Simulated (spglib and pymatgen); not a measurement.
A powder of Nb3CrS6 is hexagonal.

Simulated powder pattern, Cu Kα, λ = 1.54184 Å (kinematic, ideal powder, no thermal factors, no anomalous dispersion; the 18 strongest lines at most, above 1 %, up to 2θ = 90°):

| 2θ (°) | I/Imax (%) |
|---|---|
| 14.50 | 68 |
| 19.09 | 9.4 |
| 28.20 | 5.5 |
| 30.81 | 39 |
| 31.69 | 18 |
| 34.20 | 57 |
| 38.07 | 12 |
| 42.98 | 100 |
| 44.48 | 5.5 |
| 54.79 | 35 |
| 55.08 | 12 |
| 56.99 | 11 |
| 60.62 | 8.3 |
| 66.19 | 8.3 |
| 69.54 | 7.2 |
| 72.05 | 20 |
| 73.13 | 7.5 |
| 86.14 | 19 |

Task: Assign Miller indices and find the cell.

Result: Centring P, a = 5.804 Å, b = 5.804 Å, c = 12.221 Å, α = 90.00°, β = 90.00°, γ = 120.00°. Lines: 14.50° (0002), 19.09° (1 0 -1 1), 28.20° (1 0 -1 3), 30.81° (1 1 -2 0), 31.69° (1 1 -2 1), 34.20° (1 1 -2 2), 38.07° (1 1 -2 3), 42.98° (1 1 -2 4), 44.48° (0006), 54.79° (3 0 -3 0), 55.08° (1 1 -2 6), 56.99° (3 0 -3 2), 60.62° (0008), 66.19° (2 2 -4 2), 69.54° (1 1 -2 8), 72.05° (2 2 -4 4), 73.13° (3 0 -3 6), 86.14° (3 0 -3 8). The structure behind the pattern has space group P6₃22 (No. 182); the lines alone need not fix it.

The structure is the DFT-relaxed one (GGA, GGA+U or r2SCAN) of Materials Project entry mp-1189260. (spglib and pymatgen; tolerance 0.01 Å.)
